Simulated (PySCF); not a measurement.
Gas-phase reaction: GaH + C2H6 ⇌ GaH(CH3)2

Computed with PySCF and rigid-rotor harmonic-oscillator thermochemistry at 1 bar. † marks an energy on the PBE0/def2-TZVP geometry and frequencies. CCSD(T) freezes the core. All species are closed-shell singlets. B3LYP is the form with VWN-RPA correlation. Ga: all electrons, no relativistic terms. GaH, GaH(CH3)2: computed as isolated molecules; such fragments, hydroxides, amides, oligomers or adducts are transient or little studied in the gas. CCSD(T) isn't extrapolated to the basis-set limit.

ωB97X-V/def2-TZVP† gives ΔH°(298 K) = -104 kJ.

Question: What do PBE0/def2-QZVP†, B3LYP/def2-TZVP†, CCSD(T)/def2-TZVPP† give?

Answer: PBE0/def2-QZVP†: -97 kJ; B3LYP/def2-TZVP†: -68 kJ; CCSD(T)/def2-TZVPP†: -107 kJ. For scale, ΔH°(298 K) is -104 kJ at this level, -93 kJ at ωB97M-V/def2-TZVP†, and runs from -127 to -53 kJ over the 19 levels computed.
